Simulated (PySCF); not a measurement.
Gas-phase reaction: SiF4 + 3 SiH3 ⇌ 4 SiH2F + H

Computed with PySCF (xtb for GFN2) and rigid-rotor harmonic-oscillator thermochemistry at 1 bar. † marks an energy on the PBE0/def2-TZVP geometry and frequencies; other levels use their own. CCSD(T) freezes the core. Open shells (unrestricted): SiH3 (multiplicity 2), SiH2F (multiplicity 2), H (multiplicity 2); the rest are closed-shell singlets. GFN2 has no spin-polarisation term. SiH2F: computed as isolated molecules; such fragments, hydroxides, amides, oligomers or adducts are transient or little studied in the gas. CCSD(T) isn't extrapolated to the basis-set limit.

```csv
level,"ΔH°(298 K), kJ"
CCSD(T)/def2-SVP†,514
GFN2-xTB,___
M06-2X/def2-TZVP†,___
PBE/def2-TZVP†,466
PBE0/def2-TZVP,___
LDA/def2-TZVP†,521
ωB97M-V/def2-TZVP†,509
ωB97X-V/def2-TZVP†,___
```

Fill in the missing entries.


- GFN2-xTB, ΔH°(298 K), kJ: 409
- M06-2X/def2-TZVP†, ΔH°(298 K), kJ: 501
- PBE0/def2-TZVP, ΔH°(298 K), kJ: 485
- ωB97X-V/def2-TZVP†, ΔH°(298 K), kJ: 498
